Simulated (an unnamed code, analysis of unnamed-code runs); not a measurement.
# Can an added hole hop between V atoms in VP2O7 (P2_1)?, part 2 of 3

Question: does an added hole stay on the V atom where it is started in VP2O7 (P2_1), and if so, how high is the barrier for a hop to another V site nearby? Model: a cell of 80 host atoms.

unnamed code; plane-wave PAW DFT, PBEsol+U; relaxation of all atoms of a supercell at fixed charge in a uniform background; PAW set soft_1.

So far. Step 2 (The cell without the carrier): The largest displacement from an ideal site is 0.023 Å.

### 3. The hole on the first site

The nearest neighbour or neighbours of the site start displaced and the site's starting moment is changed by the carrier's spin, since a carrier doesn't trap itself in the undistorted lattice.

Contents of A.relax/input.yaml:

```yaml
crystal:
  lattice:
    - [-6.69621876, 7.95125053, 6.60479662]
    - [2.93641329, -7.95125053, 6.65077796]
    - [6.69621876, 7.95125053, -6.60479662]
  atoms:
    - { symbol: V, position: [0.13723, 0.029898, 0.894231], spin: 1.0 }
    - { symbol: V, position: [0.137253, 0.529995, 0.394266], spin: 1.0 }
    - { symbol: V, position: [0.637045, 0.030037, 0.394118], spin: 1.0 }
    - { symbol: V, position: [0.637091, 0.529972, 0.894104], spin: 1.0 }
    - { symbol: V, position: [0.114096, 0.469051, 0.85641], spin: 1.0 }
    - { symbol: V, position: [0.113894, 0.96886, 0.356295], spin: 1.0 }
    - { symbol: V, position: [0.614136, 0.469088, 0.356209] }
    - { symbol: V, position: [0.614252, 0.969207, 0.856364], spin: 1.0 }
    - { symbol: P, position: [0.167805, 0.17054, 0.235793] }
    - { symbol: P, position: [0.167863, 0.670491, 0.735812] }
    - { symbol: P, position: [0.667588, 0.170411, 0.735511] }
    - { symbol: P, position: [0.667473, 0.670446, 0.235544] }
    - { symbol: P, position: [0.165041, 0.449625, 0.104645] }
    - { symbol: P, position: [0.164809, 0.949492, 0.604486] }
    - { symbol: P, position: [0.664982, 0.449877, 0.604611] }
    - { symbol: P, position: [0.664993, 0.949827, 0.104643] }
    - { symbol: P, position: [0.314866, 0.328581, 0.746334] }
    - { symbol: P, position: [0.314964, 0.828773, 0.24657] }
    - { symbol: P, position: [0.815169, 0.32884, 0.246509] }
    - { symbol: P, position: [0.815168, 0.828844, 0.746373] }
    - { symbol: P, position: [0.404987, 0.049281, 0.964291] }
    - { symbol: P, position: [0.405036, 0.54943, 0.46445] }
    - { symbol: P, position: [0.904705, 0.04924, 0.464414] }
    - { symbol: P, position: [0.904802, 0.54927, 0.964249] }
    - { symbol: O, position: [0.099366, 0.475519, 0.208195] }
    - { symbol: O, position: [0.099291, 0.975385, 0.708167] }
    - { symbol: O, position: [0.599388, 0.475938, 0.708258] }
    - { symbol: O, position: [0.599284, 0.975796, 0.208183] }
    - { symbol: O, position: [0.461247, 0.476197, 0.848528] }
    - { symbol: O, position: [0.46132, 0.976727, 0.348958] }
    - { symbol: O, position: [0.961525, 0.476775, 0.349147] }
    - { symbol: O, position: [0.961544, 0.976758, 0.848972] }
    - { symbol: O, position: [0.086207, 0.26069, 0.260035] }
    - { symbol: O, position: [0.086159, 0.760471, 0.760113] }
    - { symbol: O, position: [0.585967, 0.260507, 0.759693] }
    - { symbol: O, position: [0.585818, 0.760474, 0.259628] }
    - { symbol: O, position: [0.316316, 0.340435, 0.388804] }
    - { symbol: O, position: [0.316354, 0.84039, 0.888866] }
    - { symbol: O, position: [0.816051, 0.34035, 0.888676] }
    - { symbol: O, position: [0.815844, 0.8404, 0.388936] }
    - { symbol: O, position: [0.174226, 0.077153, 0.076561] }
    - { symbol: O, position: [0.174424, 0.577435, 0.576711] }
    - { symbol: O, position: [0.674211, 0.077158, 0.576403] }
    - { symbol: O, position: [0.67434, 0.577466, 0.076607] }
    - { symbol: O, position: [0.298027, 0.158557, 0.724747] }
    - { symbol: O, position: [0.298277, 0.658732, 0.224936] }
    - { symbol: O, position: [0.798355, 0.158792, 0.224922] }
    - { symbol: O, position: [0.798342, 0.658842, 0.724862] }
    - { symbol: O, position: [0.20811, 0.308495, 0.049737] }
    - { symbol: O, position: [0.207899, 0.808358, 0.549442] }
    - { symbol: O, position: [0.707805, 0.308447, 0.549497] }
    - { symbol: O, position: [0.707842, 0.808478, 0.04964] }
    - { symbol: O, position: [0.482302, 0.023002, 0.872308] }
    - { symbol: O, position: [0.489444, 0.520397, 0.371768] }
    - { symbol: O, position: [0.981977, 0.022688, 0.372328] }
    - { symbol: O, position: [0.98216, 0.522901, 0.872293] }
    - { symbol: O, position: [0.249482, 0.422335, 0.846802] }
    - { symbol: O, position: [0.249297, 0.922054, 0.346759] }
    - { symbol: O, position: [0.742052, 0.424372, 0.346757] }
    - { symbol: O, position: [0.749587, 0.922429, 0.8466] }
    - { symbol: O, position: [0.07774, 0.398197, 0.961102] }
    - { symbol: O, position: [0.077415, 0.898127, 0.461043] }
    - { symbol: O, position: [0.579694, 0.402334, 0.455781] }
    - { symbol: O, position: [0.577838, 0.898618, 0.961195] }
    - { symbol: O, position: [0.122494, 0.022704, 0.234311] }
    - { symbol: O, position: [0.122665, 0.522467, 0.734148] }
    - { symbol: O, position: [0.622298, 0.022476, 0.733929] }
    - { symbol: O, position: [0.621454, 0.519333, 0.239856] }
    - { symbol: O, position: [0.312757, 0.100609, 0.928571] }
    - { symbol: O, position: [0.312874, 0.600939, 0.428847] }
    - { symbol: O, position: [0.812682, 0.10089, 0.428766] }
    - { symbol: O, position: [0.812699, 0.600814, 0.928603] }
    - { symbol: O, position: [0.248522, 0.238507, 0.574685] }
    - { symbol: O, position: [0.248765, 0.7387, 0.074892] }
    - { symbol: O, position: [0.749103, 0.238879, 0.074873] }
    - { symbol: O, position: [0.742407, 0.724909, 0.563417] }
    - { symbol: O, position: [0.497651, 0.204916, 0.159281] }
    - { symbol: O, position: [0.491619, 0.690632, 0.648603] }
    - { symbol: O, position: [0.991318, 0.190523, 0.648587] }
    - { symbol: O, position: [0.991341, 0.69046, 0.148419] }
total_charge: 1
basis:
  ecutwfc: 420
  xc_grid: 2
hamiltonian:
  xc: pbesol
  hubbard:
    sites: [{ species: V, l: d, u_eff: 4.0 }]
    projectors: ortho-atomic
  pseudopotentials: { kind: paw, paw: { folder: soft_1 }, xc_functional: pbe }
kpoints:
  mp_grid: { grid: [1, 1, 1] }
magnetization:
  spin_polarized: true
  initial_magnetization: 7
  spin_locking: { lock_magnetization: hard }
scf:
  occupations: { method: fermi_dirac, width: 0.01 }
  max_iter: 120
  lower_state_search: "off"
output:
  forces: true
relax:
  f_tol: 0.015
  max_steps: 70
  escape_saddle: false
checkpoint:
  write: "../A.relax.run"
  compress: false
  write_wavefunctions: true
  write_every: 100000
```

Command:

```
$ dft run input.yaml --threads 32 --pin off --max-ram 84787MiB --backend cuda --events-out ev --progress --plain --runs-dir out --max-vram 78GiB
```

Numbers of over 12 decimals in the logs are rounded to 6 here.

Output:

```text
[...]
Crystal: 80 atoms, lattice volume = 1016.639 Å³
Basis set: ecut = 420 eV, 19829 PW (Γ), exchange–correlation on 180×150×180 points (8 copies of the dense FFT grid, shifted against one another)
Bands: 343, of which v1, the nominal top of the filled ones, is band 260 counted from 1 (259 counted from 0)
Symmetry: 1 space group operations
[...]
k-points: 1
[...]
Starting moments: Σ|m| = 7 μB on 7 of 80 sites
[...]
SCF iter   1: F=—  HF=-66378.324088 eV  |Δ(HF+E_count)|=         —  Δρ=6.00e-2 (↑6.00e-2 ↓5.15e-2)  dr2=1.81e2  dr2_m=1.91e0  M=7.000 μB ∫|m|=12.549 μB  Hψ=2948
[...]
SCF iter   2: F=—  HF=-66352.046237 eV  |Δ(HF+E_count)|=    2.63e1  Δρ=4.93e-2 (↑4.93e-2 ↓3.30e-2)  dr2=7.36e1  dr2_m=3.42e0  M=7.000 μB ∫|m|=10.350 μB  Hψ=1371
[...]
SCF iter  39: F=-66346.511038 eV  HF=-66346.511039 eV  |Δ(HF+E_count)|=   1.40e-6  Δρ=1.28e-5 (↑1.28e-5 ↓1.13e-5)  dr2=3.32e-6  dr2_m=5.72e-7  M=7.000 μB ∫|m|=8.801 μB  Hψ=2455
SCF 1 converged in 39 iterations: F = -66346.511038 eV  dr2 = 3.32e-6
[...]
relax step   1: F+E_penalty+E_count = -66346.51103757 eV  Δ(F+E_penalty+E_count) = +0.000e0 eV  max|allowed force component| = 2.847e0 eV/Å  Δτ_max = 0.0000 Å  (39 SCF iters, dr2 threshold 5.63e-6 eV, accepted)
[...]
relax step   3: F+E_penalty+E_count = -66345.90368982 eV  Δ(F+E_penalty+E_count) = +1.086e0 eV  max|allowed force component| = 2.970e0 eV/Å  Δτ_max = 0.2000 Å  (32 SCF iters, dr2 threshold 1.00e-4 eV, rejected (line search))
relax step   6: F+E_penalty+E_count = -66346.85026215 eV  Δ(F+E_penalty+E_count) = +3.717e-1 eV  max|allowed force component| = 1.513e0 eV/Å  Δτ_max = 0.1500 Å  (32 SCF iters, dr2 threshold 1.28e-6 eV, rejected (line search))
relax step   9: F+E_penalty+E_count = -66347.23425668 eV  Δ(F+E_penalty+E_count) = -1.412e-3 eV  max|allowed force component| = 4.894e-2 eV/Å  Δτ_max = 0.0103 Å  (18 SCF iters, dr2 threshold 5.22e-7 eV, accepted)
relax step  12: F+E_penalty+E_count = -66347.23752700 eV  Δ(F+E_penalty+E_count) = -9.479e-4 eV  max|allowed force component| = 3.320e-2 eV/Å  Δτ_max = 0.0088 Å  (12 SCF iters, dr2 threshold 1.46e-6 eV, accepted)
relax step  15: F+E_penalty+E_count = -66347.23888311 eV  Δ(F+E_penalty+E_count) = -2.590e-4 eV  max|allowed force component| = 1.577e-2 eV/Å  Δτ_max = 0.0032 Å  (14 SCF iters, dr2 threshold 3.70e-7 eV, accepted)
[...]
SCF iter   3: F=—  HF=-66347.239027 eV  |Δ(HF+E_count)|=   4.29e-6  Δρ=2.93e-5 (↑2.93e-5 ↓2.76e-5)  dr2=3.68e-5  dr2_m=2.63e-7  M=7.000 μB ∫|m|=8.818 μB  Hψ=1055
[...]
SCF iter   5: F=—  HF=-66347.239023 eV  |Δ(HF+E_count)|=   1.65e-7  Δρ=6.47e-6 (↑6.47e-6 ↓3.25e-6)  dr2=3.94e-7  dr2_m=8.45e-8  M=7.000 μB ∫|m|=8.817 μB  Hψ=1035
[...]
SCF iter  12: F=—  HF=-66347.239030 eV  |Δ(HF+E_count)|=   1.54e-7  Δρ=2.35e-6 (↑2.35e-6 ↓2.32e-6)  dr2=1.64e-7  dr2_m=5.41e-9  M=7.000 μB ∫|m|=8.817 μB  Hψ=1316
[...]
SCF iter  14: F=-66347.239030 eV  HF=-66347.239030 eV  |Δ(HF+E_count)|=   5.14e-8  Δρ=1.07e-6 (↑1.07e-6 ↓9.42e-7)  dr2=2.69e-8  dr2_m=3.38e-9  M=7.000 μB ∫|m|=8.817 μB  Hψ=2076
SCF 16 converged in 14 iterations: F = -66347.239030 eV  dr2 = 2.69e-8
relax step  16: F+E_penalty+E_count = -66347.23903017 eV  Δ(F+E_penalty+E_count) = -1.471e-4 eV  max|allowed force component| = 1.089e-2 eV/Å  Δτ_max = 0.0019 Å  (14 SCF iters, accepted)
[...]
NSCF: frozen V_eff on 1 k-points
[...]
SCF converged after 14 iterations
[...]
Magnetization: 7.0000 μB (263.0000 up, 256.0000 down)
Absolute magnetization: 8.8475 μB (∫|ρ↑−ρ↓|, with the PAW one-centre terms)
[...]
Per-site moments (μB) at R_I (Å): [(0.816304, 0.767750), (0.819553, 0.770776), (0.820856, 0.772593), [... 7 left out ...]
Free energy (F): -66347.239030 eV
[...]
Internal energy: -66347.239030 eV  (E = F + TS)
E sigma→0 (E₀):  -66347.239030 eV
Fermi energy:    4.111604 (↑ 4.111605, ↓ 3.996400) eV
[...]
--- Forces (eV/Å), atoms counted from 1 ---
  atom   1  V      0.00039994     0.00097802    -0.00056162
  atom   2  V     -0.00076357    -0.00193379    -0.00165230
  atom   3  V      0.00165107     0.00151624    -0.00144771
  [... 3 atoms left out ...]
  [... 74 more lines of this table ...]
  max |Σ_I F_I| component: 1.77e-5 eV/Å
--- Band table (eV) ---
[...]
Occupation matrices written to <dir>
--- Relaxed structure (16 steps of the walk, 14 accepted, 0 SCFs on fresh bases) ---
  F+E_penalty+E_count = -66347.23903017 eV   max|allowed force component| = 1.089e-2 eV/Å
  atoms:
    - { symbol: V, position: [0.137135, 0.031202, 0.893672] }
    - { symbol: V, position: [0.137766, 0.530412, 0.394712] }
    - { symbol: V, position: [0.635234, 0.025827, 0.392444] }
    [... 3 atoms left out ...]
  [... 74 more lines of this table ...]
```

It took 27 s on 1 × NVIDIA GB200 with 32 threads of Arm Neoverse V2, shared host; peak memory 1.5 GiB.

Step by step:

| step | energy less that of the first step (eV) | largest force component (eV/Å) |
| --- | --- | --- |
| 1 | 0.0000 | 2.8468 |
| 2 | -0.4782 | 1.6084 |
| 3 | 0.6073 | 2.9695 |
| 4 | -0.7012 | 0.2199 |
| 5 | -0.7110 | 0.1429 |
| 6 | -0.3392 | 1.5127 |
| 7 | -0.7202 | 0.0703 |
| 8 | -0.7218 | 0.0465 |
| 9 | -0.7232 | 0.0489 |
| 10 | -0.7246 | 0.0668 |
| 11 | -0.7255 | 0.0505 |
| 12 | -0.7265 | 0.0332 |
| 13 | -0.7272 | 0.0360 |
| 14 | -0.7276 | 0.0263 |
| 15 | -0.7278 | 0.0158 |
| 16 | -0.7280 | 0.0109 |

Relaxation steps 3, 6 were tried and not accepted.

The atoms that moved most (Å):

| atom | dx | dy | dz | length |
| --- | --- | --- | --- | --- |
| O68 | 0.062 | 0.055 | 0.096 | 0.127 |
| O59 | -0.072 | 0.078 | 0.005 | 0.106 |
| O44 | -0.005 | 0.088 | -0.044 | 0.099 |
| O27 | -0.034 | -0.085 | -0.017 | 0.093 |
| O54 | 0.030 | -0.067 | -0.027 | 0.078 |
| O28 | -0.041 | 0.001 | -0.050 | 0.064 |
| O72 | -0.049 | -0.038 | -0.012 | 0.063 |
| O77 | -0.045 | -0.043 | -0.004 | 0.062 |

The moves above count from the input, in which the site's nearest neighbours were already displaced; the distances below compare with the cell without the carrier.

Distances from V7 without and with the hole:

| atom | without (Å) | with (Å) |
| --- | --- | --- |
| O68 | 1.94 | 1.83 |
| O54 | 1.88 | 1.86 |
| O63 | 1.93 | 1.86 |
| O77 | 1.94 | 1.87 |
| O59 | 1.88 | 1.87 |
| O76 | 1.95 | 1.89 |

The largest changes of the moments are -0.80 μB on V7, 0.02 μB on O44 and 0.02 μB on O54. The largest part sits on the chosen site.

### 4. The hole on the second site

The same start is made on the second site, to get the end of the hop.

Contents of B.relax/input.yaml:

```yaml
crystal:
  lattice:
    - [-6.69621876, 7.95125053, 6.60479662]
    - [2.93641329, -7.95125053, 6.65077796]
    - [6.69621876, 7.95125053, -6.60479662]
  atoms:
    - { symbol: V, position: [0.13723, 0.029898, 0.894231], spin: 1.0 }
    - { symbol: V, position: [0.137253, 0.529995, 0.394266], spin: 1.0 }
[... 12 atom lines left out ...]
    - { symbol: P, position: [0.664982, 0.449877, 0.604611] }
[... 12 atom lines left out ...]
    - { symbol: O, position: [0.601367, 0.978538, 0.218023] }
[... 22 atom lines left out ...]
    - { symbol: O, position: [0.704255, 0.294097, 0.541338] }
[... 7 atom lines left out ...]
    - { symbol: O, position: [0.749438, 0.422254, 0.34656] }
[... 3 atom lines left out ...]
    - { symbol: O, position: [0.577765, 0.398613, 0.461158] }
[... 13 atom lines left out ...]
    - { symbol: O, position: [0.49146, 0.190566, 0.148481] }
[... 2 atom lines left out ...]
    - { symbol: O, position: [0.991341, 0.69046, 0.148419] }
total_charge: 1
basis:
  ecutwfc: 420
  xc_grid: 2
hamiltonian:
  xc: pbesol
  hubbard:
    sites: [{ species: V, l: d, u_eff: 4.0 }]
    projectors: ortho-atomic
  pseudopotentials: { kind: paw, paw: { folder: soft_1 }, xc_functional: pbe }
kpoints:
  mp_grid: { grid: [1, 1, 1] }
magnetization:
  spin_polarized: true
  initial_magnetization: 7
  spin_locking: { lock_magnetization: hard }
scf:
  occupations: { method: fermi_dirac, width: 0.01 }
  max_iter: 120
  lower_state_search: "off"
output:
  forces: true
relax:
  f_tol: 0.015
  max_steps: 70
  escape_saddle: false
checkpoint:
  write: "../B.relax.run"
  compress: false
  write_wavefunctions: true
  write_every: 100000
```

Output:

```text
[...]
Crystal: 80 atoms, lattice volume = 1016.639 Å³
Basis set: ecut = 420 eV, 19829 PW (Γ), exchange–correlation on 180×150×180 points (8 copies of the dense FFT grid, shifted against one another)
Bands: 343, of which v1, the nominal top of the filled ones, is band 260 counted from 1 (259 counted from 0)
Symmetry: 1 space group operations
[...]
k-points: 1
[...]
Starting moments: Σ|m| = 7 μB on 7 of 80 sites
[...]
SCF iter   1: F=—  HF=-66378.323675 eV  |Δ(HF+E_count)|=         —  Δρ=6.00e-2 (↑6.00e-2 ↓5.15e-2)  dr2=1.81e2  dr2_m=1.91e0  M=7.000 μB ∫|m|=12.551 μB  Hψ=2958
[...]
SCF iter   2: F=—  HF=-66352.041652 eV  |Δ(HF+E_count)|=    2.63e1  Δρ=4.92e-2 (↑4.92e-2 ↓3.30e-2)  dr2=7.31e1  dr2_m=3.37e0  M=7.000 μB ∫|m|=10.344 μB  Hψ=1370
[...]
Free energy (F): -66347.239041 eV
[...]
Internal energy: -66347.239041 eV  (E = F + TS)
E sigma→0 (E₀):  -66347.239041 eV
Fermi energy:    4.112036 (↑ 4.112037, ↓ 3.996808) eV
[...]
--- Forces (eV/Å), atoms counted from 1 ---
  atom   1  V     -0.00040748     0.00309912    -0.00051890
  atom   2  V      0.00242557    -0.00121836    -0.00267618
  atom   3  V      0.00036649     0.00322374     0.00019703
  [... 3 atoms left out ...]
  [... 74 more lines of this table ...]
  max |Σ_I F_I| component: 3.30e-5 eV/Å
--- Band table (eV) ---
[...]
Occupation matrices written to <dir>
--- Relaxed structure (16 steps of the walk, 14 accepted, 0 SCFs on fresh bases) ---
  F+E_penalty+E_count = -66347.23904055 eV   max|allowed force component| = 1.049e-2 eV/Å
  atoms:
    - { symbol: V, position: [0.136346, 0.026808, 0.892215] }
    - { symbol: V, position: [0.137005, 0.528451, 0.392744] }
    - { symbol: V, position: [0.635930, 0.031103, 0.395213] }
    [... 3 atoms left out ...]
  [... 74 more lines of this table ...]
[key lines of the parts left out:]
SCF converged after 15 iterations
Magnetization: 7.0000 μB (263.0000 up, 256.0000 down)
```

The job ended after 28 s (1 × NVIDIA GB200 with 32 threads; peak memory 1.5 GiB).

Distances from V3 without and with the hole:

| atom | without (Å) | with (Å) |
| --- | --- | --- |
| O30 | 1.94 | 1.83 |
| O28 | 1.88 | 1.86 |
| O71 | 1.93 | 1.86 |
| O51 | 1.94 | 1.87 |
| O43 | 1.88 | 1.87 |
| O36 | 1.95 | 1.89 |

The largest changes of the moments are -0.80 μB on V3, 0.02 μB on O58 and 0.02 μB on O28. The largest part sits on the chosen site.

(Continued in part 3 of 3.)

[Logs are printed without paths, hosts, clocks, repeated set-up lines and the standing remarks that a program may print on its own settings, such as how far it seeks lower states.]

[Hosts, paths, dates, database ids (printed as entryN), source tags and the programs' standing remarks are cut or masked in the printed files.]
